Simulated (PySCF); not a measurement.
C₅H₇N, SMILES C(=C/CC)/C#N. Coordinates come from a PBE-D3(BJ)/def2-SVP optimisation. Other conformers were not sampled.

Computed equilibrium geometry at PBE-D3(BJ)/def2-SVP (PySCF confirms it by a frequency run) as a Z-matrix (one conformer of several):
```
C
H 1 1.1096
H 1 1.1138 2 106.56
C 1 1.4964 2 109.93 3 -116.94
C 4 1.3570 1 126.21 2 -3.01
H 5 1.1023 4 120.44 1 -179.50
H 4 1.1047 5 117.07 6 -0.64
C 5 1.4289 6 116.18 4 179.86
N 8 1.1754 6 151.98 5 -179.79
C 1 1.5371 2 110.51 3 118.13
H 10 1.1079 1 110.76 2 -59.09
H 10 1.1084 11 107.95 1 -121.79
H 10 1.1096 11 107.68 12 -116.00
```
